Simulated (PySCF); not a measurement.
Gas-phase reaction: B₃N₃Cl₃H₃ + 3 Cl₂ + 3 H₂ ⇌ 3 BCl₃ + 3 NH₃

Computed with PySCF (xtb for GFN2) and rigid-rotor harmonic-oscillator thermochemistry at 1 bar. † marks an energy on the PBE0/def2-TZVP geometry and frequencies; other levels use their own. CCSD(T) freezes the core. 6-31G* has spherical d functions here. All species are closed-shell singlets. B3LYP is the form with VWN-RPA correlation. CCSD(T) isn't extrapolated to the basis-set limit. The harmonic model lacks anharmonicity and excited electronic states, which grow with temperature; levels with a mode under 35 cm⁻¹ are left out. Soft modes under 120 cm⁻¹ make the harmonic entropy rough for B₃N₃Cl₃H₃.

ΔH° and ΔS° at 298 K: B3LYP/6-31G* -318 kJ, 2 J/K; CCSD(T)/def2-SVP† -421 kJ, 5 J/K; GFN2-xTB -45 kJ, 7 J/K.

Problem. With the heat capacities included, give log10 K (1 bar) at 500, 600, 1200, 1400, 2500 K from B3LYP/6-31G*, CCSD(T)/def2-SVP†, GFN2-xTB.

Solution. 
```json
[
 {"T (K)": "500", "B3LYP/6-31G*": "33.1", "CCSD(T)/def2-SVP†": "44.0", "GFN2-xTB": "4.9"},
 {"T (K)": "600", "B3LYP/6-31G*": "27.4", "CCSD(T)/def2-SVP†": "36.5", "GFN2-xTB": "4.0"},
 {"T (K)": "1200", "B3LYP/6-31G*": "12.6", "CCSD(T)/def2-SVP†": "17.3", "GFN2-xTB": "1.2"},
 {"T (K)": "1400", "B3LYP/6-31G*": "10.4", "CCSD(T)/def2-SVP†": "14.5", "GFN2-xTB": "0.7"},
 {"T (K)": "2500", "B3LYP/6-31G*": "4.4", "CCSD(T)/def2-SVP†": "6.8", "GFN2-xTB": "-0.8"}
]
```
